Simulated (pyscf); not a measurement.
## `[OH][InH][PH2]`, singlet

Gas-phase minimum from PySCF at ωB97X-D3(BJ)/def2-SVP, one conformer. 

```
In
O 1 2.0010
H 2 0.9640 1 114.05
H 1 1.7225 2 117.82 3 0.22
P 1 2.4651 4 131.23 2 177.26
H 5 1.4237 1 92.45 4 143.87
H 5 1.4255 6 94.57 1 93.59
```
Charge 0, spin multiplicity 1.

Properties at ωB97X-D3(BJ)/def2-SVP:

```json
{
 "harmonic_wavenumbers_unscaled": "93, 109, 314, 336, 405, 485, 593, 617, 663, 772, 1111, 1832, 2443, 2462, 3905 cm⁻¹",
 "zero_point_energy": "23.1 kcal/mol",
 "rotational_symmetry_number": "1",
 "Entropy of this conformer at 298 K and 1 atm, rigid rotor and harmonic oscillator, modes under 100 cm⁻¹ raised to 100": "334.4 J/(mol K)",
 "dipole_moment": "2.03 D"
}
```

Single-point totals, which compare only within one level (frozen core for MP2 and CC):

```json
[
 {"level": "ωB97X-D3(BJ)/def2-TZVP", "total energy (hartree)": "-609.28313"},
 {"level": "PBE/def2-TZVP", "total energy (hartree)": "-608.93440"},
 {"level": "r²SCAN/def2-TZVP", "total energy (hartree)": "-609.18179"},
 {"level": "B3LYP-D3(BJ)/def2-TZVP", "total energy (hartree)": "-609.27490"},
 {"level": "PBE0-D3(BJ)/def2-TZVP", "total energy (hartree)": "-608.96588"},
 {"level": "M06-2X/def2-TZVP", "total energy (hartree)": "-609.04780"},
 {"level": "ωB97M-D3(BJ)/def2-TZVP", "total energy (hartree)": "-609.26225"},
 {"level": "HF/def2-TZVPP", "total energy (hartree)": "-607.19770"},
 {"level": "MP2/def2-TZVPP", "total energy (hartree)": "-607.89400"},
 {"level": "CCSD/def2-TZVPP", "total energy (hartree)": "-607.91484"},
 {"level": "CCSD(T)/def2-TZVPP", "total energy (hartree)": "-607.94084"}
]
```

Soft torsions are taken as harmonic, which can shift the entropy by several J/(mol K). The CCSD(T) − MP2 part came from the unnamed code, without density fitting, on the same reference. The frozen core leaves the outer d or s,p core shells of the metals and heavy elements correlated in the MP2 and CC values, and def2-TZVPP describes them poorly, so these totals are far from the basis limit. Elements past Kr carry the def2 core potentials, without spin-orbit coupling.
